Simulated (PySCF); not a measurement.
Gas-phase reaction: H2Te + 2 C3H7 (i-propyl) = Te(CH3)2 + C4H10 (n-butane)

Method: PySCF energies plus ideal-gas RRHO corrections (1 bar). † marks an energy on the PBE0/def2-TZVP geometry and frequencies. Open shells (unrestricted): C3H7 (i-propyl) (multiplicity 2); the rest are closed-shell singlets. Te: scalar-relativistic def2 core potential, no spin-orbit coupling.

ωB97M-V/def2-TZVP† gives ΔH°(298 K) = -338 kJ.

Question: What do M06-2X/def2-TZVP†, r2SCAN/def2-TZVP†, BLYP/def2-TZVP† give?

Answer: M06-2X/def2-TZVP†: -346 kJ; r2SCAN/def2-TZVP†: -296 kJ; BLYP/def2-TZVP†: -292 kJ. For scale, ΔH°(298 K) is -338 kJ at this level, -337 kJ at ωB97X-V/def2-TZVP†, and runs from -375 to -207 kJ over the 16 levels computed.
